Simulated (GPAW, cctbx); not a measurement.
# BeZn3Te4: the scripts behind a bonding study

Short scripts, each with its output. The cell is our own: ordered zincblende alloy in the eight-atom cube, 1 of 4 Zn sites given to Be.

## 1. Relax the structure

```text
cell
1.0
     6.057500000    0.000000000    0.000000000
     0.000000000    6.057500000    0.000000000
     0.000000000    0.000000000    6.057500000
Be Te Zn
1 4 3
Direct
0.000000000 0.000000000 0.000000000
0.250000000 0.250000000 0.250000000
0.250000000 0.750000000 0.750000000
0.750000000 0.250000000 0.750000000
0.750000000 0.750000000 0.250000000
0.000000000 0.500000000 0.500000000
0.500000000 0.000000000 0.500000000
0.500000000 0.500000000 0.000000000
```

```python
from ase.constraints import FixSymmetry
from ase.filters import FrechetCellFilter
from ase.io import read, write
from ase.optimize import BFGS
from ase.parallel import parprint
from gpaw import GPAW, PW, FermiDirac

atoms = read("start.vasp")
atoms.set_constraint(FixSymmetry(atoms))
atoms.calc = GPAW(mode=PW(650), xc="PBE", kpts={"size": (4, 4, 4), "gamma": True},
                 occupations=FermiDirac(0.02), maxiter=160, symmetry={"tolerance": 1e-5}, txt="relax.txt")
BFGS(FrechetCellFilter(atoms), maxstep=0.15).run(fmax=0.02, steps=60)
parprint("cell  %.4f %.4f %.4f  %.2f %.2f %.2f" % tuple(atoms.cell.cellpar()))
parprint("volume %.3f A^3, largest force %.3f eV/A, largest stress %.2f GPa" % (atoms.get_volume(), abs(atoms.get_forces()).max(), 160.218 * abs(atoms.get_stress()).max()))
atoms.set_constraint()
write("relaxed.vasp", atoms, direct=True)
```

```console
$ OMP_NUM_THREADS=1 mpirun -n 4 gpaw python run.py > gpaw.log
```

```text
      Step        Energy          fmax
BFGS:    0      -23.317962        0.953425
BFGS:    1      -23.367265        0.855590
BFGS:    2      -23.558829        0.077534
BFGS:    3      -23.560370        0.058801
BFGS:    4      -23.560514        0.055644
BFGS:    5      -23.561807        0.030691
BFGS:    6      -23.562054        0.005875
cell  6.0434 6.0434 6.0434  90.00 90.00 90.00
volume 220.726 A^3, largest force 0.003 eV/A, largest stress 0.01 GPa
```

Time: 3.3 min on 4 cores of Arm Neoverse N1 (shared host), peak memory 1.2 GiB.

## 2. Build the all-electron density and subtract free atoms

```text
cell
1.0
     6.043441460    0.000000000    0.000000000
     0.000000000    6.043441460    0.000000000
     0.000000000    0.000000000    6.043441460
Te Zn Be
4 3 1
Direct
0.238144700 0.238144700 0.238144700
0.238144700 0.761855300 0.761855300
0.761855300 0.238144700 0.761855300
0.761855300 0.761855300 0.238144700
0.000000000 0.500000000 0.500000000
0.500000000 0.000000000 0.500000000
0.500000000 0.500000000 0.000000000
0.000000000 0.000000000 0.000000000
```

```python
import numpy as np
from ase.io import read
from ase.units import Bohr
from gpaw import GPAW, PW, FermiDirac
from gpaw.calculator import GPAW as OldGPAW
from gpaw.mpi import serial_comm, world
from scipy.special import erfc
from scipy.spatial import cKDTree

atoms = read("cell.vasp")
atoms.calc = GPAW(mode=PW(600), xc="PBE", kpts={"size": (4, 4, 4), "gamma": True},
                 occupations=FermiDirac(0.02), maxiter=160, symmetry={"tolerance": 1e-5}, txt="scf.txt")
atoms.get_potential_energy()
rho = atoms.calc.get_all_electron_density(gridrefinement=2)
moments = atoms.get_magnetic_moments() if atoms.calc.get_number_of_spins() == 2 else np.zeros(len(atoms))
total = atoms.get_magnetic_moment() if moments.any() else 0.0
if world.rank == 0:
    free = OldGPAW(mode=PW(600), xc="PBE", txt=None, communicator=serial_comm)
    neutral = atoms.copy()
    neutral.set_initial_magnetic_moments(None)
    free.initialize(neutral)
    free.set_positions(neutral)
    drho = rho - free.get_all_electron_density(gridrefinement=2)
    # GPAW starts from confined atoms: exchange their smooth part for that of the datasets' free atoms
    h = np.stack(np.meshgrid(*[np.fft.fftfreq(n, 1 / n) for n in drho.shape], indexing="ij"), -1)
    gabs = np.linalg.norm(h @ atoms.cell.reciprocal(), axis=-1)
    tails = np.fft.fftn(free.get_pseudo_density(gridrefinement=2))
    g, form, v0 = np.linspace(0, gabs.max(), 1500), {}, 0
    for e in set(atoms.symbols):
        idx = atoms.symbols.search(e)
        d = free.setups[idx[0]].data
        r, w = d.rgd.r_g * Bohr, d.rgd.r_g**2 * d.rgd.dr_g
        j0 = np.sinc(2 * g[:, None] * r)
        smooth = sum(f * p**2 for f, p in zip(d.f_j, d.phit_jg)) + np.sqrt(4 * np.pi) * d.nct_g
        full = sum(f * p**2 for f, p in zip(d.f_j, d.phi_jg)) + np.sqrt(4 * np.pi) * d.nc_g
        phase = sum(np.exp(-2j * np.pi * h @ s) for s in atoms.get_scaled_positions()[idx])
        tails -= np.interp(gabs, g, j0 @ (smooth * w)) * phase * drho.size / atoms.get_volume()
        form[e] = j0 @ (full * w)
        v0 += 2 * np.pi / 3 * 14.3996 * (full * w * r**2).sum() * len(idx)  # V A^3
    tails *= 0.5 * erfc((gabs - 1.8) / 0.25)  # the tails differ at long wavelengths alone
    drho += np.fft.ifftn(tails).real  # crystal minus superposed spherical free atoms
    np.save("drho.npy", drho)
    dv = atoms.get_volume() / drho.size
    print("grid", drho.shape, " electrons %.3f" % (rho.sum() * dv), " moved by bonding %.3f e" % (abs(drho).sum() * dv / 2))
    pts = np.indices(drho.shape).reshape(3, -1).T / drho.shape @ atoms.cell
    shifts = (np.indices((3, 3, 3)).reshape(3, -1).T - 1) @ atoms.cell
    images = (atoms.positions[None] + shifts[:, None]).reshape(-1, 3)
    dist, idx = cKDTree(images).query(pts, k=4)
    out = drho.ravel()[dist[:, 0] > 0.5]
    print("deformation density beyond 0.5 A of the nuclei: max %.3f, min %.3f e/A^3" % (out.max(), out.min()))
    tie = dist < dist[:, :1] + 1e-4
    q = -np.bincount((idx % len(atoms))[tie], (drho.ravel()[:, None] / tie.sum(1, keepdims=True) * tie)[tie], len(atoms)) * dv
    print("atom        x       y       z   Voronoi charge  moment")
    for a, s, c, m in zip(atoms, atoms.get_scaled_positions(), q, moments):
        print("%-2s%-3d %7.4f %7.4f %7.4f %10.3f %10.2f" % (a.symbol, a.index + 1, *s, c, m))
    np.savez("free.npz", g=g, **form)
    print("mean inner potential of superposed free atoms %.3f V" % (v0 / atoms.get_volume()))
    print("total magnetic moment %.3f muB" % total)
```

```console
$ OMP_NUM_THREADS=1 mpirun -n 4 gpaw python run.py > gpaw.log
```

```text
grid (70, 70, 70)  electrons 302.000  moved by bonding 1.525 e
deformation density beyond 0.5 A of the nuclei: max 0.102, min -0.065 e/A^3
atom        x       y       z   Voronoi charge  moment
Te1    0.2381  0.2381  0.2381     -0.098       0.00
Te2    0.2381  0.7619  0.7619     -0.098       0.00
Te3    0.7619  0.2381  0.7619     -0.098       0.00
Te4    0.7619  0.7619  0.2381     -0.098       0.00
Zn5    0.0000  0.5000  0.5000      0.146       0.00
Zn6    0.5000  0.0000  0.5000      0.146       0.00
Zn7    0.5000  0.5000  0.0000      0.146       0.00
Be8    0.0000  0.0000  0.0000     -0.044       0.00
mean inner potential of superposed free atoms 13.949 V
total magnetic moment 0.000 muB
```

Time: 43 s.

## 3. Fourier-transform the difference

```python
from cctbx import adptbx, crystal, miller, xray
from cctbx.eltbx import tiny_pse
import numpy as np

cs = crystal.symmetry(unit_cell=(6.0434, 6.0434, 6.0434, 90, 90, 90), space_group_symbol='Hall: P -4 2 3')  # P-43m
atoms = [  # label, site, U (iso, or U11 U22 U33 U12 U13 U23 in A^2), occupancy
    ("Te1", (0.23814, 0.23814, 0.23814), 0.0000, 1),
    ("Zn1", (0, 0.5, 0.5), 0.0000, 1),
    ("Be1", (0, 0, 0), 0.0000, 1),
]
xs = xray.structure(crystal_symmetry=cs)
for label, site, u, occ in atoms:
    u = adptbx.u_cif_as_u_star(cs.unit_cell(), u) if isinstance(u, tuple) else u
    xs.add_scatterer(xray.scatterer(label, site=site, u=u, occupancy=occ))
xs.scattering_type_registry(table="wk1995")
drho = np.load("drho.npy")
T = np.array([[1, 0, 0], [0, 1, 0], [0, 0, 1]])  # conventional axes in terms of the primitive ones
dF = np.fft.ifftn(drho) * 220.72573  # electrons a conventional cell, indexed by primitive hkl
ms = miller.build_set(cs, anomalous_flag=False, d_min=0.9).sort("resolution")
iam = ms.structure_factors_from_scatterers(xs, algorithm="direct").f_calc()
p1 = xs.expand_to_p1()
z = np.array([tiny_pse.table(sc.scattering_type).atomic_number() for sc in p1.scatterers()])
x = np.array(p1.sites_frac())
free = np.load("free.npz")
print("static structure factors of the conventional cell: F in electrons, V (Mott-Bethe) in volts")
print("   h  k  l      d  |F| table  |F| free   |F| DFT   change   |V| free  |V| DFT  change %")
for h, d, table in list(zip(ms.indices(), ms.d_spacings().data(), iam.data()))[:26]:
    df = dF[tuple(np.rint(np.linalg.solve(T, h)).astype(int))]
    phase = np.exp(2j * np.pi * x @ h)
    f = sum(np.interp(1 / d, free["g"], free[sc.scattering_type]) * p for sc, p in zip(p1.scatterers(), phase))
    fz = (z * phase).sum()
    c = 14.3996 * d * d / (np.pi * cs.unit_cell().volume())
    v0, v1 = abs(fz - f) * c, abs(fz - f - df) * c
    print("%4d%3d%3d %7.4f %9.3f %9.3f %9.3f %8.3f %9.3f %8.3f %8s" % (h + (d, abs(table), abs(f), abs(f + df), abs(f + df) - abs(f), v0, v1, "%.1f" % (100 * (v1 / v0 - 1)) if v0 > 0.02 else "-")))
```

```console
$ python run.py
```

```text
static structure factors of the conventional cell: F in electrons, V (Mott-Bethe) in volts
   h  k  l      d  |F| table  |F| free   |F| DFT   change   |V| free  |V| DFT  change %
   0  1  0  6.0434    10.547    10.546    10.406   -0.140     0.024    0.082    248.2
   0  1  1  4.2733    23.446    23.440    23.308   -0.132     0.534    0.584      9.3
   1  1  1  3.4892   197.391   197.503   197.898    0.396     7.386    7.287     -1.3
   0  2  0  3.0217    94.407    94.585    94.916    0.331     3.244    3.181     -1.9
   0  2  1  2.7027    35.199    35.141    35.011   -0.130     0.936    0.956      2.1
   1  2  1  2.4672    33.628    33.580    33.457   -0.124     0.946    0.960      1.4
   0  2  2  2.1367   225.977   225.718   225.345   -0.373     6.797    6.832      0.5
   1  2  2  2.0145    10.015     9.888     9.862   -0.027     0.165    0.167      1.2
   0  3  0  2.0145    55.128    55.015    54.900   -0.115     1.441    1.451      0.7
   0  3  1  1.9111    22.798    22.664    22.638   -0.026     0.513    0.515      0.4
   1  3  1  1.8222   159.529   159.393   158.977   -0.416     4.347    4.376      0.7
   2  2  2  1.7446    76.885    77.338    77.303   -0.035     1.885    1.888      0.2
   0  3  2  1.6761    12.622    12.758    12.756   -0.002     0.399    0.399      0.0
   1  3  2  1.6152    26.302    26.222    26.218   -0.004     0.617    0.618      0.1
   0  4  0  1.5109   192.800   192.399   192.226   -0.173     4.761    4.769      0.2
   2  3  2  1.4657    47.357    47.241    47.271    0.029     1.071    1.069     -0.1
   0  4  1  1.4657     8.004     7.898     7.922    0.024     0.147    0.146     -0.7
   0  3  3  1.4244    10.783    10.683    10.691    0.008     0.215    0.214     -0.2
   1  4  1  1.4244    42.673    42.624    42.628    0.004     0.971    0.970     -0.0
   1  3  3  1.3865   138.608   138.442   138.641    0.199     3.210    3.202     -0.3
   0  4  2  1.3513    67.182    67.438    67.379   -0.059     1.334    1.337      0.2
   1  4  2  1.3188    26.235    26.154    26.170    0.016     0.559    0.558     -0.1
   2  3  3  1.2885    28.811    28.749    28.789    0.040     0.613    0.612     -0.2
   2  4  2  1.2336   169.931   169.696   169.880    0.185     3.753    3.747     -0.2
   0  4  3  1.2087    41.640    41.581    41.622    0.041     0.865    0.863     -0.1
   0  5  0  1.2087    29.422    29.473    29.444   -0.029     0.614    0.615      0.1
```

Time: 0.46 s on 1 core of Arm Neoverse N1 (shared host), peak memory 0.08 GiB.

[Outputs are excerpts: Python notices, other lines and further rows are left out; steps that failed or that the build refused (PBEsol, TPSS) are not shown.]

[Logs are printed without paths, hosts, clocks, repeated set-up lines and the standing remarks that a program may print on its own settings, such as how far it seeks lower states.]
